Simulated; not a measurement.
**Rh(100) / 3 layers Al(100) / Rh(100): resistance against film thickness**

Aim: what a thin film of another metal adds to the resistance, first Rh(100) / 3 layers Al(100) / Rh(100).

Main program and level: unnamed code; plane-wave DFT, PBEsol, PAW files; ballistic transport by layer matching (Landauer), zero bias; PAW set soft_1.

### 1. Set-up

The cell holds 12 atoms: 9 Rh and 3 Al. Its edges and angles: a = 2.689 Å, b = 2.689 Å, c = 23.993 Å, α = 90.0°, β = 90.0°, γ = 90.0°. It derives from Rh and Al. Regions: lead, 9 atoms (9 Rh); films, 3 atoms (3 Al). The structure is stacked along c, and the current runs across the ab planes.

Coordinates:

```cif
data_structure
_symmetry_space_group_name_H-M 'P 1'
_symmetry_Int_Tables_number 1
_cell_length_a 2.6892
_cell_length_b 2.6892
_cell_length_c 23.9930
_cell_angle_alpha 90.000
_cell_angle_beta 90.000
_cell_angle_gamma 90.000
_cell_volume 173.51
loop_
_atom_site_label
_atom_site_type_symbol
_atom_site_fract_x
_atom_site_fract_y
_atom_site_fract_z
_atom_site_occupancy
Rh1 Rh 0.00000 0.00000 0.03963 1
Rh2 Rh 0.50000 0.50000 0.11888 1
Rh3 Rh 0.00000 0.00000 0.19814 1
Rh4 Rh 0.50000 0.50000 0.27739 1
Al5 Al 0.00000 0.00000 0.36480 1
Al6 Al 0.50000 0.50000 0.46037 1
Al7 Al 0.00000 0.00000 0.55594 1
Rh8 Rh 0.50000 0.50000 0.64336 1
Rh9 Rh 0.00000 0.00000 0.72261 1
Rh10 Rh 0.50000 0.50000 0.80186 1
Rh11 Rh 0.00000 0.00000 0.88112 1
Rh12 Rh 0.50000 0.50000 0.96037 1
```

### 2. With 3 layers

The film is laid into the lead at the lead's in-plane lattice, and the cell closes on the lead's own image. The mesh across the current, 28×28, is finer than the density's, because channels open and close sharply across the zone. Energies from -1 to 1 eV in steps of 0.036 eV cover the slope of the Fermi function at 300 K, so the program can form a conductance.

input.yaml

```yaml
crystal:
  lattice:
    - [2.6891977995, 0.0, 0.0]
    - [0.0, 2.6891977995, 0.0]
    - [0.0, 0.0, 23.9929866719]
  atoms:
    - { symbol: Rh, position: [0.0, 0.0, 0.0396272049] }
    - { symbol: Rh, position: [0.5, 0.5, 0.1188816148] }
    - { symbol: Rh, position: [0.0, 0.0, 0.1981360247] }
    - { symbol: Rh, position: [0.5, 0.5, 0.2773904346] }
    - { symbol: Al, position: [0.0, 0.0, 0.3648026914] }
    - { symbol: Al, position: [0.5, 0.5, 0.4603727951] }
    - { symbol: Al, position: [0.0, 0.0, 0.5559428987] }
    - { symbol: Rh, position: [0.5, 0.5, 0.6433551555] }
    - { symbol: Rh, position: [0.0, 0.0, 0.7226095654] }
    - { symbol: Rh, position: [0.5, 0.5, 0.8018639753] }
    - { symbol: Rh, position: [0.0, 0.0, 0.8811183852] }
    - { symbol: Rh, position: [0.5, 0.5, 0.9603727951] }
kpoints:
  mp_grid: { grid: [14, 14, 2] }
hamiltonian:
  xc: pbesol
  pseudopotentials: { kind: paw, paw: { folder: soft_1 }, xc_functional: pbe }
scf:
  occupations: { method: fermi_dirac, width: 0.1 }
output:
  transmission: { leads: [[0, 1]], kmesh: [28, 28], e_range: [-1.0, 1.0], de: 0.036 }
  write_potential: true
  write_density: true
  volumetric_format: npy
  elf: true
```

Run with:

```bash
dft run input.yaml --threads 4 --pin off --max-ram 8192MiB --backend cpu --events-out ev --progress --plain --runs-dir out
```

Numbers of over 12 decimals in the logs are rounded to 6 here.

Log:

```text
Engine: dft, aarch64-unknown-linux-gnu
Pseudopotentials: kind: paw
Pseudopotential: Rh, paw, valence charge 17, recommended cutoff 420 eV (normal), soft_1/Rh.paw
Pseudopotential: Al, paw, valence charge 3, recommended cutoff 420 eV (normal), soft_1/Al.paw
Functional definition: PBEsol
  exchange = pbesol_x
  correlation = pbesol_c
Crystal: 12 atoms, lattice volume = 173.512 Å³
Basis set: ecut = 420 eV, 3421 PW (Γ)
Bands: 98, of which v1, the nominal top of the filled ones, is band 81 counted from 1 (80 counted from 0)
Symmetry: 16 space group operations
Space group: P4/mmm (ITA 123), of the structure as read, at distance tolerance 5.6e-5 Å
k-points: 72 of 392
Non-local potential: Rh, projectors of the file, l = 0: 3, l = 1: 2, l = 2: 2, l = 3: 1
Non-local potential: Al, projectors of the file, l = 0: 2, l = 1: 2, l = 2: 1
PAW form: soft (Blöchl's): semilocal exchange-correlation on the pseudo side does not see the compensation charge
PAW frozen core: Rh, regenerated for the run's functional, and the local potential with it (the file was generated under x = pbe(κ = 0.804, μ = 0.219515), c = pbe(β = 0.066725))
PAW frozen core: Al, regenerated for the run's functional, and the local potential with it (the file was generated under x = pbe(κ = 0.804, μ = 0.219515), c = pbe(β = 0.066725))
PAW one-centre angular grid: Rh, 590 points (default); XC on 64 Gauss nodes
PAW one-centre angular grid: Al, 110 points (default); XC on 64 Gauss nodes
Initial density: superposition of atomic densities (chi_scale 0.1, normalization cell, long waves of neutral atoms (reshape's long-wave potential 10.25 eV rms, cloud 2.63 Å wide))
Initial wavefunctions: pseudopotential atomic-orbital guess
Functional: x = pbesol(κ = 0.804, μ = 0.123457), c = pbesol(β = 0.046)
SCF iter   1: F=—  HF=-58631.721757 eV  |F-HF|=—  |Δ(HF+E_count)|=         —  Δρ=1.30e-1  dr2=1.51e2  ethr=3.10e-3  ⟨swp⟩=5.8  Hψ=23761  notcnv=0  defer=2
preconditioner: auto → Kerker (q_TF=auto, 2.697 Å⁻¹)  [metal: Δε(μ)=0.003 eV  Ē_g=5.623 eV  σ=0.100 eV  W_gap=0.01  n_scr=64 (ndim 8)  ℏωp=26.7 eV  f_vac=0.000  D(μ)=11.68/eV (n_scr^D=138)]
SCF iter   2: F=—  HF=-58625.300893 eV  |F-HF|=—  |Δ(HF+E_count)|=    6.42e0  Δρ=5.80e-2  dr2=3.64e1  ethr=3.10e-3  ⟨swp⟩=2.3  Hψ=13098  notcnv=0  defer=62
SCF iter   3: F=—  HF=-58623.733633 eV  |F-HF|=—  |Δ(HF+E_count)|=    1.57e0  Δρ=9.64e-3  dr2=1.89e0  ethr=3.10e-3  ⟨swp⟩=2.1  Hψ=12120  notcnv=0  defer=84
SCF iter   4: F=—  HF=-58623.690358 eV  |F-HF|=—  |Δ(HF+E_count)|=   4.33e-2  Δρ=2.09e-3  dr2=1.24e-1  ethr=1.16e-3  ⟨swp⟩=1.2  Hψ=7658  notcnv=0  defer=83
SCF iter   5: F=—  HF=-58623.687470 eV  |F-HF|=—  |Δ(HF+E_count)|=   2.89e-3  Δρ=8.46e-4  dr2=3.45e-2  ethr=7.67e-5  ⟨swp⟩=1.0  Hψ=7101  notcnv=0  defer=85
SCF iter   6: F=—  HF=-58623.686860 eV  |F-HF|=—  |Δ(HF+E_count)|=   6.10e-4  Δρ=2.44e-4  dr2=2.93e-3  ethr=2.13e-5  ⟨swp⟩=1.0  Hψ=6935  notcnv=0  defer=85
SCF iter   7: F=—  HF=-58623.686825 eV  |F-HF|=—  |Δ(HF+E_count)|=   3.47e-5  Δρ=1.04e-4  dr2=2.80e-4  ethr=1.81e-6  ⟨swp⟩=1.0  Hψ=6935  notcnv=0  defer=85
SCF iter   8: F=—  HF=-58623.686829 eV  |F-HF|=—  |Δ(HF+E_count)|=   3.81e-6  Δρ=1.94e-5  dr2=1.79e-5  ethr=1.73e-7  ⟨swp⟩=1.0  Hψ=6935  notcnv=0  defer=85
SCF iter   9: F=—  HF=-58623.686844 eV  |F-HF|=—  |Δ(HF+E_count)|=   1.54e-5  Δρ=7.46e-6  dr2=2.67e-6  ethr=1.10e-8  ⟨swp⟩=1.0  Hψ=6958  notcnv=0  defer=86
SCF iter  10: F=-58623.686844 eV  HF=-58623.686844 eV  |F-HF|=5.37e-8  |Δ(HF+E_count)|=   1.60e-8  Δρ=2.05e-6  dr2=5.52e-8  ethr=6.17e-11  ⟨swp⟩=5.8  Hψ=17861  notcnv=0
the search or the solves at the SCF's close seem to have found levels that the self-consistency loop had missed (the run counts 1). By its estimate they hold under 1e-12 electrons; where the run keeps them, the occupations were computed again with them
SCF 1 converged in 10 iterations: F = -58623.686844 eV  dr2 = 5.52e-8
  greatest PAW one-centre occupation: 0.999 electrons in one spin orbital (limit 2), on the Rh atom at site 9 (counted from 0), in its partial waves of l = 0
transmission: 492 of 4920 steps passed
transmission: 984 of 4920 steps passed
[...]
transmission: 4920 of 4920 steps passed
SCF converged after 10 iterations
Free energy (F): -58623.686844 eV
Harris-Foulkes:  -58623.686844 eV  (|F-HF|=5.37e-8)
Internal energy: -58623.245358 eV  (E = F + TS)
E sigma→0 (E₀):  -58623.466101 eV
Entropy (-TS):   -0.441486 eV (-36.791 meV/atom)
Fermi energy:    18.055619 eV
--- Per-component energies (eV) ---
  E_band       = -1295.112099
  E_kinetic    = 4900.648440
  E_local      = -84916.319881  (includes V_loc(G=0)·N_el)
  E_nonlocal   = 2732.101091
  E_hartree    = 40483.178542
  E_xc         = -1917.541224
  E_vxc        = -2361.592378  (∫ρ·V_xc dr)
  E_paw        = -33231.587145  (= ΣΔE_a)
  E_vpaw       = -2616.327355  (= ΣTr[D̂ρ^β])
  E_aug_tail   = 0.000659  (compensation charges beyond the density's cutoff)
  E_ewald      = 13323.730939
  E_core_change = 2.543222  (= ΣΔE_core)
  E_smearing   = -0.441486  (= −TS)
  E_closure    = 0.000000  (closes the sum)
  Σ components = -58623.686844   (vs F -58623.686844, Δ=0.00e0)
--- Band table (eV; the first three rows and the last of 72) ---
  k-point 0: bands = [... 77 lower, 17.4188, 17.6583, 17.8697, 17.9189, 17.9699, 17.9699, 18.1721, 18.2844, ... 13 higher]
  k-point 1: bands = [... 77 lower, 17.3450, 17.4188, 17.6583, 17.9189, 17.9699, 17.9699, 18.1721, 18.3797, ... 13 higher]
  k-point 2: bands = [... 77 lower, 17.3896, 17.4375, 17.6208, 17.7763, 17.8549, 17.9873, 18.1657, 18.2392, ... 13 higher]
  k-point 71: bands = [... 77 lower, 18.9525, 19.0454, 19.0454, 19.0572, 19.0576, 19.0612, 19.0627, 19.0644, ... 13 higher]
--- Transmission ---
  basis      : 69 plane waves across, 41 finite elements along
  points     : 120, standing for a mesh of 28 x 28
  filling    : by the input's occupations and mesh, since the crystals that have channels conduct as metals do. If one of these is a semiconductor, that mesh has misplaced its level
  energies   : 56 from -1.000000 to 0.980000 eV about the Fermi level, 0.036000 eV apart; the leads are filled to 0.000000 eV, and channels, transmission and decay are at 0.008000 eV
  crystal 0  : Rh1, at the sites [0, 1], period 1.9015 Å, over 17.11 Å; its Hamiltonian steps by up to 2.5 meV
    offset         : up to 0.0000 Å between an atom of the period and one for which it stands
    filled         : 11.8 meV under the level at which it is neutral
    channels       : 2.214286e0 a spin
    conductance    : 2.3637e15 S/m² at 300 K; may be off by some 0.0 % by where its bands' edges are placed, 3.3 % from the k-mesh, 0.5 % from the distance to neutral
    slowest decay  : 0.0132 /Å at (0.4286, 0.2857)
  junction   : crystal 0 to crystal 0, -0.70 to 21.39 Å
    transmission   : 6.796249e-1 a spin
    conductance    : 7.2539e14 S/m² at 300 K (7.4577e14 on every other point, 7.2340e14 on every other energy)
    error estimate : 0.3 % from the energy spacing and 0.1 % from band edges of the leads and from resonances (wavevectors taken as independent; lower de), 4.7 % from the k-mesh, 1.6 % from the steps of its leads' Hamiltonians or their offsets (lay more layers), 1.2 % from the distance to neutral
    resistance     : 9.5553e-4 Ω µm² beyond half of each lead's own
```

Wall time 2.1 min (4 threads of Arm Neoverse V2, shared host); peak memory 1.1 GiB; 7.9 min of CPU time.

Reading the cycles: dr2 is the Hartree energy of the density residual (eV), the measure of convergence; HF is the Harris–Foulkes estimate of the energy, which meets the free energy F at convergence.

Numbers from this step:

- free energy: -58623.6868 eV
- energy at zero smearing: -58623.4661 eV
- Fermi energy: 18.06 eV
- cell area: 7.232 Å²
- step of the lead's potential: 2.5 meV
- ballistic conductance of the lead: 2.36e15 S/m²
- estimated errors of the lead's conductance: 0, 3.3, 0.5 % (band edges, k-mesh, distance from neutral)
- lead conductance per cell: 2.206 G₀
- conductance of the junction: 7.25e14 S/m²
- junction conductance per cell: 0.6771 G₀
- estimated errors of the junction's conductance: 0.3, 0.1, 4.7, 1.6, 1.2 % (energy step, band edges, k-mesh, leads' steps, distance from neutral)
- area resistance that the stack adds (contact term taken off, spin by spin): 0.9555 fΩ m²

Per spin. The transmission, zone mean by energy, zero at the Fermi level:

```csv
energy (eV),"transmission, zone mean"
-1.000,0.607
-0.964,0.612
-0.892,0.609
-0.856,0.599
-0.784,0.581
-0.748,0.566
-0.676,0.520
-0.640,0.512
-0.568,0.492
-0.532,0.496
-0.460,0.514
-0.424,0.522
-0.352,0.529
-0.316,0.538
-0.244,0.537
-0.208,0.568
-0.136,0.590
-0.100,0.619
-0.028,0.651
0.008,0.680
0.080,0.733
0.116,0.747
0.188,0.768
0.224,0.769
0.296,0.778
0.332,0.762
0.404,0.736
0.440,0.711
0.512,0.676
0.548,0.675
0.620,0.653
0.656,0.638
0.728,0.620
0.764,0.622
0.836,0.604
0.872,0.612
0.944,0.631
0.980,0.649
```

Per spin. Open channels, zone mean, lead against energy, zero at the Fermi level:

```
energy (eV)  open channels, zone mean, lead
     -1.000                            2.10
     -0.964                            2.17
     -0.892                            2.16
     -0.856                            2.14
     -0.784                            2.05
     -0.748                            1.97
     -0.676                            2.03
     -0.640                            2.02
     -0.568                            2.05
     -0.532                            2.02
     -0.460                            2.08
     -0.424                            2.04
     -0.352                            2.10
     -0.316                            2.09
     -0.244                            2.05
     -0.208                            2.08
     -0.136                            2.09
     -0.100                            2.12
     -0.028                            2.17
      0.008                            2.21
      0.080                            2.27
      0.116                            2.32
      0.188                            2.35
      0.224                            2.34
      0.296                            2.35
      0.332                            2.44
      0.404                            2.54
      0.440                            2.43
      0.512                            2.20
      0.548                            2.19
      0.620                            1.73
      0.656                            1.55
      0.728                            1.33
      0.764                            1.22
      0.836                            1.05
      0.872                            1.02
      0.944                           0.935
      0.980                           0.971
```

Transmission over k1 and k2. At 0.0080 eV from the Fermi level.

Values, 12 rows by 16 columns, each cell a mean:
```
1.24 1.10 0.62 0.44 0.60 0.84 0.89 0.60 0.45 0.86 0.87 0.78 0.48 0.47 0.78 1.29
1.24 0.42 0.45 0.74 0.53 0.68 0.74 0.41 0.35 0.55 0.76 0.58 0.63 0.67 0.32 0.69
0.42 0.37 0.69 0.55 0.48 0.65 0.69 0.61 0.61 0.62 0.74 0.55 0.48 0.66 0.53 0.50
0.84 0.80 0.68 0.50 0.61 0.67 0.74 0.77 0.77 0.76 0.71 0.65 0.64 0.46 0.77 0.80
0.93 0.91 0.69 0.66 0.70 0.76 0.68 0.73 0.70 0.70 0.74 0.73 0.70 0.61 0.84 0.90
0.94 0.38 0.31 0.54 0.75 0.77 0.72 0.65 0.66 0.66 0.76 0.76 0.63 0.47 0.32 0.57
0.77 0.71 0.40 0.55 0.74 0.77 0.71 0.66 0.65 0.67 0.76 0.76 0.63 0.46 0.60 0.65
0.88 0.87 0.78 0.69 0.67 0.73 0.71 0.77 0.76 0.75 0.73 0.70 0.73 0.63 0.88 0.85
0.55 0.65 0.63 0.39 0.57 0.64 0.71 0.75 0.76 0.73 0.68 0.61 0.55 0.39 0.66 0.65
0.88 0.30 0.69 0.78 0.40 0.60 0.66 0.47 0.50 0.52 0.72 0.45 0.52 0.87 0.43 0.53
1.28 0.64 0.32 0.44 0.64 0.82 0.85 0.51 0.22 0.71 0.87 0.75 0.53 0.39 0.38 0.96
1.03 1.27 1.13 0.64 0.49 0.85 0.90 0.67 0.85 0.90 0.87 0.82 0.33 0.98 1.10 1.27
```
Columns: k1 (b1) from -0.5 to 0.464; rows upwards: k2 (b2) from -0.5 to 0.464.

Open channels over k1 and k2. At 0.0080 eV from the Fermi level.

Ten even steps from '_' (0.00) to '@' (4.00), each cell a mean:
```
@@@@@@##====..::::==++++++++%%++++++++==::::..====##@@@@
##%%##**::----======--++++++++++++++--======----::**##%%
++++==--==**########++**++++%%++++**++########**==--==++
====::==##--------######****##****######--------##==::==
__::__####::++++++++++++++++==++++++++++++++++::####__::
::::::####::++++++++++++++++++++++++++++++++++::####::::
++==::####**++++++++++++++++++++++++++++++++++**####::==
++++==--####++++++++++++++######++++++++++++++####--==++
========**##==========@@##%%%%%%##@@==========##**======
##++++++++##++++++++**##%%@@@@@@%%##**++++++++##++++++++
@@%%++++%%##++++++++####@@@@@@@@@@####++++++++##%%++++%%
%%++++++++##++++++++**##@@@@@@@@@@##**++++++++##++++++++
========**##==========%%##%%%%%%##%%==========##**======
++++++--####++++++++++**++######++**++++++++++####--++++
++==::**####++++++++++++++++++++++++++++++++++####**::==
--::::####::==================================::####::::
__::..####::++++++++++++++++++++++++++++++++++::####..::
--==..++##::------**********************------::##++..==
==++----==**########**##++++@@++++##**########**==----++
**%%##++::====++++++--======++======--++++++====::++##%%
@@@@%%##----..::::--========##========--::::..----##%%@@
@@@@@@++====____==========%%@@%%==========____====++@@@@
```
Columns: k1 (b1) from -0.5 to 0.464; rows upwards: k2 (b2) from -0.5 to 0.464.

Valence density in the ca plane at fractional y = 0.000, with atoms of Rh and Al within 0.2 Å of it. It is the smooth field of the valence electrons, not physical close to the nuclei.

Values in units of 1e0 e/Å³, 5 rows by 16 columns, each cell a mean:
```
4.3 5.3 0.3 0.3 6.1 3.5 0.2 0.2 0.1 0.2 0.2 0.1 0.2 0.1 0.2 0.2
0.8 0.9 0.3 0.3 1.0 0.7 0.3 0.2 0.2 0.2 0.2 0.2 0.2 0.2 0.2 0.3
0.4 0.4 0.3 0.3 0.4 0.3 0.3 0.3 0.2 0.2 0.2 0.2 0.2 0.2 0.2 0.3
1.6 2.0 0.3 0.3 2.3 1.3 0.3 0.2 0.2 0.2 0.2 0.2 0.2 0.2 0.2 0.2
5.8 7.0 0.3 0.3 8.1 4.7 0.2 0.2 0.1 0.1 0.1 0.1 0.2 0.1 0.2 0.2
```
Columns run along c (16.0 Å, from fractional 0.00 to 0.67 of the cell), rows up along a (2.7 Å). Atoms in or near the plane, at fractional coordinates: Rh at (0.04, 0.00), Rh at (0.20, 0.00), Al at (0.36, 0.00), Al at (0.56, 0.00).

ELF in the ca plane at fractional y = 0.000, with atoms of Rh and Al within 0.2 Å of it. It is the smooth field of the valence electrons, not physical close to the nuclei.

Ten even steps from '0' (0.07) to '9' (0.75), each cell a mean:
```
47997321122689852212352000564322466100154211
25764222222367532222355324775555567522564222
22332222222233222222357777777787777877764322
32222332223222233223347888778999877888753332
22222222223222223223357888777888777888753322
23553222222255422222356546776666677644664222
36886222222588742222354001665333466300254222
48998311113799962112341050464222355032044211
```
Columns run along c (16.0 Å, from fractional 0.00 to 0.67 of the cell), rows up along a (2.7 Å). Atoms in or near the plane, at fractional coordinates: Rh at (0.04, 0.00), Rh at (0.20, 0.00), Al at (0.36, 0.00), Al at (0.56, 0.00).

Electrostatic potential energy in the ca plane at fractional y = 0.000, with atoms of Rh and Al within 0.2 Å of it. With pseudopotentials it is smooth inside the atoms' cores, unlike the true potential.

Values in eV, 5 rows by 16 columns, each cell a mean:
```
-24 -30  19  17 -35 -18  20  18   8   8  19  20  10  11  12  21
  7   5  18  18   3  10  19  19   9  12  18  18  16   7  17  19
 17  16  18  18  16  17  18  19  15  17  18  17  18  14  19  17
 -4  -8  19  18 -11   0  19  19   6   9  19  18  14   4  16  19
-30 -36  19  17 -41 -24  20  17  12   9  19  20   9  16  11  21
```
Columns run along c (16.0 Å, from fractional 0.00 to 0.67 of the cell; values clipped at the 3rd and 97th percentile), rows up along a (2.7 Å). Atoms in or near the plane, at fractional coordinates: Rh at (0.04, 0.00), Rh at (0.20, 0.00), Al at (0.36, 0.00), Al at (0.56, 0.00).

The lead's potential steps by 2.5 meV from period to period, small in itself. The program estimates the junction's conductance to 4.7 % from the k-mesh, 1.2 % from the leads' distance from neutral and 1.6 % from their steps.

By hand: 1/G − 1/G_lead = 1/0.7254 − 1/2.364 = 0.956 fΩ m² with G in 10¹⁵ S/m².

(Continued in part 2 of 3.)

[Logs are printed without paths, hosts, clocks, repeated set-up lines and the standing remarks that a program may print on its own settings, such as how far it seeks lower states.]

[Hosts, paths, dates, database ids (printed as entryN), source tags and the programs' standing remarks are cut or masked in the printed files.]
